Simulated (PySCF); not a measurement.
Mean polarisability (bohr³) of eight compounds of closed-shell metals: PBE beside ωB97X, computed with PySCF for isolated molecules in the bases named; differences from unrounded values. The eight are the first of their class met in an unordered collection, after screening for sound electronic states; none was chosen by its value. Each molecule has one DFT geometry for both levels.

```json
[
 {"molecule": "Al(Me)(OH)2(SH2) (CH7AlO2S), SMILES S.[CH3][Al]([OH])[OH] (of its parts, which are bonded in the computed structure), neutral, multiplicity 1", "basis": "def2-TZVP", "ωB97X": "63.4", "PBE": "68.0", "difference": "4.6"},
 {"molecule": "Al(F)(GeH3)(OH) (AlFGeH4O), SMILES [GeH3][Al]([F])[OH]", "basis": "def2-TZVP", "ωB97X": "59.3", "PBE": "63.4", "difference": "4.1"},
 {"molecule": "C2H5AlBrN, SMILES [NH2][Al]([Br])[CH]=C", "basis": "def2-TZVP", "ωB97X": "73.6", "PBE": "78.1", "difference": "4.6"},
 {"molecule": "CH6BeGeS, SMILES [S](C)[Be][GeH3]", "basis": "def2-TZVP", "ωB97X": "81.7", "PBE": "86.9", "difference": "5.2"},
 {"molecule": "Zn(OMe)(SH) (CH4OSZn), SMILES C[O][Zn][SH]", "basis": "def2-TZVP", "ωB97X": "58.1", "PBE": "63.8", "difference": "5.8"},
 {"molecule": "CH₆AlFSi, SMILES [F][Al]([SiH3])[CH3]", "basis": "def2-TZVP", "ωB97X": "67.7", "PBE": "72.2", "difference": "4.5"},
 {"molecule": "Al(AsH2)(F)(Me) (CH5AlAsF), SMILES [CH3][Al]([F])[AsH2]", "basis": "def2-TZVP", "ωB97X": "69.2", "PBE": "73.2", "difference": "3.9"},
 {"molecule": "CH6AlFOSi, SMILES [F][Al]([O]C)[SiH3]", "basis": "def2-TZVP", "ωB97X": "69.3", "PBE": "74.8", "difference": "5.6"}
]
```

PBE lies below ωB97X in 0 and above it in 8 of the eight; the mean signed difference is 4.8 and the largest 5.8 bohr³.
